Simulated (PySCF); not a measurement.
Gas-phase reaction: 4 InH + N2H2 + 5 Cl2 = 2 InCl2 + 2 InCl3.NH3

Computed with PySCF and rigid-rotor harmonic-oscillator thermochemistry at 1 bar. † marks an energy on the PBE0/def2-TZVP geometry and frequencies. MP2 freezes the core. Open shells (unrestricted): InCl2 (multiplicity 2); the rest are closed-shell singlets. B3LYP is the form with VWN-RPA correlation. In: scalar-relativistic def2 core potential, no spin-orbit coupling. Adducts (InCl3.NH3) have no counterpoise correction, and HF, PBE, BLYP, B3LYP and PBE0 lack dispersion. InH, InCl2, InCl3.NH3: computed as isolated molecules; such fragments, hydroxides, amides, oligomers or adducts are transient or little studied in the gas. MP2 isn't extrapolated to the basis-set limit; its ΔH°(298 K) is -2633.2 kJ in def2-SVP and -2481.3 kJ in def2-TZVPP. The harmonic model lacks anharmonicity and excited electronic states, which grow with temperature; levels with a mode under 35 cm⁻¹ are left out. Soft modes under 120 cm⁻¹ make the harmonic entropy rough for InCl2, InCl3.NH3.

ΔH° and ΔS° at 298 K: B3LYP/def2-TZVP† -2204 kJ, -717 J/K; BLYP/def2-TZVP† -2069 kJ, -717 J/K; HF/def2-TZVP† -2489 kJ, -717 J/K; M06-2X/def2-TZVP† -2484 kJ, -717 J/K; MP2/def2-SVP† -2633 kJ, -717 J/K; PBE/def2-TZVP† -2207 kJ, -717 J/K.

Task: With the heat capacities included, give log10 K (1 bar) at 800, 1000, 1200, 1400, 1600 K from B3LYP/def2-TZVP†, BLYP/def2-TZVP†, HF/def2-TZVP†, M06-2X/def2-TZVP†, MP2/def2-SVP†, PBE/def2-TZVP†.

Result: 
```
T (K)  B3LYP/def2-TZVP†  BLYP/def2-TZVP†  HF/def2-TZVP†  M06-2X/def2-TZVP†  MP2/def2-SVP†  PBE/def2-TZVP†
-----  ----------------  ---------------  -------------  -----------------  -------------  --------------
800               107.0             98.2          125.7              125.3          135.1           107.2
1000               78.5             71.5           93.4               93.1          100.9            78.6
1200               59.6             53.7           72.0               71.8           78.2            59.7
1400               46.1             41.0           56.7               56.5           62.1            46.2
1600               36.0             31.6           45.3               45.1           50.0            36.1
```
